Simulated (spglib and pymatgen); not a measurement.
Space group P6₃mc (No. 186); a = b = 4.2437 Å, c = 6.9884 Å, α = β = 90.00°, γ = 120.00°

```json
[
 {"atom": "Cu", "site": "2b", "symmetry": "3m.", "x": "0.3333", "y": "0.6667", "z": "0.3727"},
 {"atom": "I", "site": "2b", "symmetry": "3m.", "x": "0.3333", "y": "0.6667", "z": "0.0023"}
]
```

In a 2×2×2 supercell of the conventional cell, repeated periodically, the Cu atom at (0.3333, 0.6667, 0.3727) of the first cell is replaced by Sc; no atom relaxes.

**Question.** Give the symmetry of the changed crystal and its independent sites.

**Answer.** Trigonal, point group 3m (order 6, from 12), Pearson symbol hP32. (No energy is implied.) Sites in one of the equivalent settings:

Space group P3m1 (No. 156); a = 8.4874 Å, b = 8.4874 Å, c = 13.9767 Å, α = 90.00°, β = 90.00°, γ = 120.00°

```json
[
 {"atom": "Cu", "site": "3d", "symmetry": ".m.", "x": "0.1667", "y": "0.3333", "z": "0.4363"},
 {"atom": "Cu", "site": "3d", "symmetry": ".m.", "x": "0.1667", "y": "0.3333", "z": "0.9363"},
 {"atom": "Cu", "site": "1c", "symmetry": "3m.", "x": "0.6667", "y": "0.3333", "z": "0.4363"},
 {"atom": "Cu", "site": "1c", "symmetry": "3m.", "x": "0.6667", "y": "0.3333", "z": "0.9363"},
 {"atom": "Sc", "site": "1a", "symmetry": "3m.", "x": "0.0000", "y": "0.0000", "z": "0.1863"},
 {"atom": "Cu", "site": "1a", "symmetry": "3m.", "x": "0.0000", "y": "0.0000", "z": "0.6863"},
 {"atom": "Cu", "site": "3d", "symmetry": ".m.", "x": "0.5000", "y": "0.5000", "z": "0.1863"},
 {"atom": "Cu", "site": "3d", "symmetry": ".m.", "x": "0.5000", "y": "0.5000", "z": "0.6863"},
 {"atom": "I", "site": "3d", "symmetry": ".m.", "x": "0.1667", "y": "0.3333", "z": "0.2512"},
 {"atom": "I", "site": "3d", "symmetry": ".m.", "x": "0.1667", "y": "0.3333", "z": "0.7512"},
 {"atom": "I", "site": "1c", "symmetry": "3m.", "x": "0.6667", "y": "0.3333", "z": "0.2512"},
 {"atom": "I", "site": "1c", "symmetry": "3m.", "x": "0.6667", "y": "0.3333", "z": "0.7512"},
 {"atom": "I", "site": "1a", "symmetry": "3m.", "x": "0.0000", "y": "0.0000", "z": "0.0012"},
 {"atom": "I", "site": "1a", "symmetry": "3m.", "x": "0.0000", "y": "0.0000", "z": "0.5012"},
 {"atom": "I", "site": "3d", "symmetry": ".m.", "x": "0.5000", "y": "0.5000", "z": "0.0012"},
 {"atom": "I", "site": "3d", "symmetry": ".m.", "x": "0.5000", "y": "0.5000", "z": "0.5012"}
]
```

Coordinates from mp-569346 of the Materials Project (computed, not measured). (spglib and pymatgen; tolerance 0.01 Å.)
